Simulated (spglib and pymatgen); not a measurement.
# Ce(PO$_{3}$)$_{3}$: one structure

Space group C222₁ (No. 20); a = 8.6451 Å, b = 11.2217 Å, c = 7.3389 Å, α = β = γ = 90.00°

```csv
atom,site,symmetry,x,y,z
Ce,4a,2..,0.1299,0.0000,0.0000
P,8c,1,0.0076,0.3249,0.4533
P,4a,2..,0.7479,0.0000,0.0000
O,8c,1,0.1383,0.6087,0.0409
O,8c,1,0.1569,0.0196,0.6678
O,8c,1,0.0222,0.1956,0.0393
O,8c,1,0.3495,0.1276,0.0375
O,4b,.2.,0.0000,0.3742,0.2500
```

Q: Compute the powder pattern for neutron radiation (λ = 1.5401 Å).

A: Simulated powder pattern, neutron, λ = 1.5401 Å (kinematic, ideal powder, no thermal factors, coherent scattering alone; the 30 strongest lines at most, above 1 %, up to 2θ = 90°):

```json
[
 {"2θ (°)": "17.69", "d (Å)": "5.007", "I/Imax (%)": "40", "hkl": "(111)"},
 {"2θ (°)": "24.23", "d (Å)": "3.669", "I/Imax (%)": "100", "hkl": "(002)"},
 {"2θ (°)": "25.92", "d (Å)": "3.433", "I/Imax (%)": "62", "hkl": "(130)"},
 {"2θ (°)": "25.99", "d (Å)": "3.424", "I/Imax (%)": "77", "hkl": "(220)"},
 {"2θ (°)": "28.68", "d (Å)": "3.110", "I/Imax (%)": "25", "hkl": "(131)"},
 {"2θ (°)": "34.34", "d (Å)": "2.609", "I/Imax (%)": "36", "hkl": "(311)"},
 {"2θ (°)": "35.83", "d (Å)": "2.503", "I/Imax (%)": "37", "hkl": "(222)"},
 {"2θ (°)": "39.43", "d (Å)": "2.283", "I/Imax (%)": "27", "hkl": "(330)"},
 {"2θ (°)": "40.17", "d (Å)": "2.242", "I/Imax (%)": "22", "hkl": "(023)"},
 {"2θ (°)": "40.56", "d (Å)": "2.222", "I/Imax (%)": "41", "hkl": "(312)"},
 {"2θ (°)": "41.52", "d (Å)": "2.172", "I/Imax (%)": "42", "hkl": "(150)"},
 {"2θ (°)": "44.89", "d (Å)": "2.017", "I/Imax (%)": "24", "hkl": "(420)"},
 {"2θ (°)": "45.48", "d (Å)": "1.992", "I/Imax (%)": "27", "hkl": "(133)"},
 {"2θ (°)": "45.52", "d (Å)": "1.991", "I/Imax (%)": "22", "hkl": "(223)"},
 {"2θ (°)": "49.49", "d (Å)": "1.840", "I/Imax (%)": "37", "hkl": "(313)"},
 {"2θ (°)": "49.63", "d (Å)": "1.835", "I/Imax (%)": "21", "hkl": "(004)"},
 {"2θ (°)": "59.51", "d (Å)": "1.552", "I/Imax (%)": "43", "hkl": "(442)"},
 {"2θ (°)": "64.61", "d (Å)": "1.441", "I/Imax (%)": "26", "hkl": "(600)"},
 {"2θ (°)": "66.69", "d (Å)": "1.401", "I/Imax (%)": "26", "hkl": "(513)+(370)"},
 {"2θ (°)": "71.07", "d (Å)": "1.325", "I/Imax (%)": "33", "hkl": "(173)"},
 {"2θ (°)": "71.32", "d (Å)": "1.321", "I/Imax (%)": "25", "hkl": "(533)"},
 {"2θ (°)": "72.71", "d (Å)": "1.299", "I/Imax (%)": "55", "hkl": "(315)"},
 {"2θ (°)": "75.78", "d (Å)": "1.254", "I/Imax (%)": "38", "hkl": "(282)"},
 {"2θ (°)": "80.91", "d (Å)": "1.187", "I/Imax (%)": "31", "hkl": "(425)"},
 {"2θ (°)": "81.76", "d (Å)": "1.177", "I/Imax (%)": "20", "hkl": "(480)"},
 {"2θ (°)": "82.09", "d (Å)": "1.173", "I/Imax (%)": "23", "hkl": "(730)"},
 {"2θ (°)": "85.91", "d (Å)": "1.130", "I/Imax (%)": "33", "hkl": "(355)"},
 {"2θ (°)": "86.83", "d (Å)": "1.120", "I/Imax (%)": "39", "hkl": "(482)"},
 {"2θ (°)": "87.51", "d (Å)": "1.113", "I/Imax (%)": "21", "hkl": "(515)+(374)"},
 {"2θ (°)": "89.64", "d (Å)": "1.092", "I/Imax (%)": "23", "hkl": "(392)"}
]
```

Structure: Materials Project mp-5843, relaxed with DFT. Worked out with spglib and pymatgen to 0.01 Å.
